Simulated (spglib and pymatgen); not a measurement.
Space group I4/mmm (No. 139); a = b = 5.7084 Å, c = 6.1859 Å, α = β = γ = 90.00°

```json
[
 {"atom": "Fe", "site": "4d", "symmetry": "-4m2", "x": "0.0000", "y": "0.5000", "z": "0.2500"},
 {"atom": "Fe", "site": "4e", "symmetry": "4mm", "x": "0.0000", "y": "0.0000", "z": "0.2986"},
 {"atom": "Fe", "site": "8h", "symmetry": "m.2m", "x": "0.2411", "y": "0.2411", "z": "0.0000"},
 {"atom": "N", "site": "2a", "symmetry": "4/mmm", "x": "0.0000", "y": "0.0000", "z": "0.0000"}
]
```

In the conventional cell, repeated periodically, the Fe atom at (0.0000, 0.0000, 0.2986) of the first cell is replaced by Sc; no atom relaxes.

### Question
Give the symmetry of the changed crystal and its independent sites.

### Answer
Tetragonal, point group 4mm (order 8, from 16), Pearson symbol tP18. Geometry alone; nothing is said of energy. Sites in one of the equivalent settings:

Space group P4mm (No. 99); a = 5.7084 Å, b = 5.7084 Å, c = 6.1859 Å, α = 90.00°, β = 90.00°, γ = 90.00°

| atom | site | symmetry | x | y | z |
|---|---|---|---|---|---|
| Fe | 2c | 2mm. | 0.0000 | 0.5000 | 0.2500 |
| Sc | 1a | 4mm | 0.0000 | 0.0000 | 0.2986 |
| Fe | 1a | 4mm | 0.0000 | 0.0000 | 0.7014 |
| Fe | 4d | ..m | 0.2411 | 0.2411 | 0.0000 |
| Fe | 4d | ..m | 0.2589 | 0.2589 | 0.5000 |
| N | 1a | 4mm | 0.0000 | 0.0000 | 0.0000 |
| Fe | 2c | 2mm. | 0.0000 | 0.5000 | 0.7500 |
| Fe | 1b | 4mm | 0.5000 | 0.5000 | 0.7986 |
| Fe | 1b | 4mm | 0.5000 | 0.5000 | 0.2014 |
| N | 1b | 4mm | 0.5000 | 0.5000 | 0.5000 |

Structure: Materials Project mp-555, relaxed with DFT. Analysis: spglib and pymatgen, 0.01 Å.
